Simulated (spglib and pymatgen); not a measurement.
Input:

```cif
data_Cl15FeZr6
_chemical_formula_sum 'Zr6 Fe1 Cl15'
_space_group_name_H-M_alt 'P 1'
_space_group_IT_number 1
_cell_length_a 8.98230
_cell_length_b 8.98230
_cell_length_c 8.98230
_cell_angle_alpha 109.471
_cell_angle_beta 109.471
_cell_angle_gamma 109.471
loop_
_space_group_symop_operation_xyz
  'x, y, z'
loop_
_atom_site_label
_atom_site_type_symbol
_atom_site_fract_x
_atom_site_fract_y
_atom_site_fract_z
_atom_site_occupancy
Zr1 Zr 0.76078 0.76078 0.00000 1
Zr2 Zr 0.23922 0.23922 0.00000 1
Zr3 Zr 0.00000 0.76078 0.76078 1
Zr4 Zr 0.00000 0.23922 0.23922 1
Zr5 Zr 0.76078 0.00000 0.76078 1
Zr6 Zr 0.23922 0.00000 0.23922 1
Fe1 Fe 0.00000 0.00000 0.00000 1
Cl1 Cl 0.24724 0.24724 0.49448 1
Cl2 Cl 0.75276 0.75276 0.50552 1
Cl3 Cl 0.24724 0.75276 0.00000 1
Cl4 Cl 0.75276 0.24724 0.00000 1
Cl5 Cl 0.49448 0.24724 0.24724 1
Cl6 Cl 0.50552 0.75276 0.75276 1
Cl7 Cl 0.00000 0.24724 0.75276 1
Cl8 Cl 0.00000 0.75276 0.24724 1
Cl9 Cl 0.24724 0.49448 0.24724 1
Cl10 Cl 0.75276 0.50552 0.75276 1
Cl11 Cl 0.75276 0.00000 0.24724 1
Cl12 Cl 0.24724 0.00000 0.75276 1
Cl13 Cl 0.50000 0.50000 0.00000 1
Cl14 Cl 0.00000 0.50000 0.50000 1
Cl15 Cl 0.50000 0.00000 0.50000 1
```

What is the symmetry of this crystal? Give space group, standard cell and sites.

Cubic, point group m-3m, Pearson symbol cI44; the primitive cell holds 22 atoms. Sites, in one of the equivalent choices of origin:

Space group Im-3m (No. 229); a = 10.372 Å, b = 10.372 Å, c = 10.372 Å, α = 90.00°, β = 90.00°, γ = 90.00°

```
atom  site  symmetry       x       y       z
----  ----  --------  ------  ------  ------
Zr     12e      4m.m  0.0000  0.0000  0.2392
Fe      2a      m-3m  0.0000  0.0000  0.0000
Cl     24h      m.m2  0.0000  0.2472  0.2472
Cl      6b    4/mm.m  0.0000  0.0000  0.5000
```

Structure: Materials Project mp-1192112, relaxed with DFT. By spglib and pymatgen, symprec 0.01 Å.
